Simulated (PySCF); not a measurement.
Gas-phase reaction: 4 GaF + 3 O2 = 2 Ga2O + 4 FO

Method: PySCF energies plus ideal-gas RRHO corrections (1 bar). † marks an energy on the PBE0/def2-TZVP geometry and frequencies. CCSD(T) freezes the core. Open shells (unrestricted): O2 (multiplicity 3), FO (multiplicity 2, electronic degeneracy 4); the rest are closed-shell singlets. Spin-orbit splitting is ignored; it lowers the true energy and changes the entropy of FO. Ga: all electrons, no relativistic terms. CCSD(T) isn't extrapolated to the basis-set limit; its ΔH°(298 K) is 1193.7 kJ in def2-SVP and 1170.3 kJ in def2-TZVPP. The harmonic model lacks anharmonicity and excited electronic states, which grow with temperature; levels with a mode under 35 cm⁻¹ are left out. Soft modes under 120 cm⁻¹ make the harmonic entropy rough for Ga2O.

ΔH° and ΔS° at 298 K: CCSD(T)/def2-TZVPP† 1170 kJ, -84 J/K; M06-2X/def2-TZVP† 1216 kJ, -84 J/K; PBE0/def2-QZVP† 1206 kJ, -84 J/K.

With the heat capacities included, give log10 K (1 bar) at 600, 1000, 1400, 1600, 1800 K from CCSD(T)/def2-TZVPP†, M06-2X/def2-TZVP†, PBE0/def2-QZVP†.


| T (K) | CCSD(T)/def2-TZVPP† | M06-2X/def2-TZVP† | PBE0/def2-QZVP† |
|---|---|---|---|
| 600 | -106.2 | -110.1 | -109.2 |
| 1000 | -65.2 | -67.6 | -67.0 |
| 1400 | -47.5 | -49.2 | -48.9 |
| 1600 | -42.0 | -43.5 | -43.2 |
| 1800 | -37.7 | -39.0 | -38.7 |
